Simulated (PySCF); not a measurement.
Gas-phase reaction: HgF₂ + 4 Cl = HgCl₂ + 2 ClF

Energies from PySCF, thermal terms from the rigid-rotor harmonic-oscillator model, ideal gas at 1 bar. † marks an energy on the PBE0/def2-TZVP geometry and frequencies; other levels use their own. Open shells (unrestricted): Cl (multiplicity 2, electronic degeneracy 6); the rest are closed-shell singlets. Spin-orbit splitting is ignored; it lowers the true energy and changes the entropy of Cl. B3LYP is the form with VWN-RPA correlation. Hg: scalar-relativistic def2 core potential, no spin-orbit coupling. The harmonic model lacks anharmonicity and excited electronic states, which grow with temperature; levels with a mode under 35 cm⁻¹ are left out. Soft modes under 120 cm⁻¹ make the harmonic entropy rough for HgCl₂.

```
level               ΔE electronic, kJ  ΔH°(298 K), kJ  ΔS°(298 K), J/K  ΔG°(1600 K), kJ
------------------  -----------------  --------------  ---------------  ---------------
B3LYP/def2-TZVP†                 -407            -406             -214              -48
HF/def2-TZVP†                    -126            -126             -214              232
PBE/def2-SVP                     -450            -450             -210              -99
r2SCAN/def2-TZVP†                -439            -438             -214              -80
ωB97X-V/def2-TZVP†               -443            -443             -214              -84
```
ΔH° is lowest at PBE/def2-SVP and highest at HF/def2-TZVP†. No reference value is set beside these.
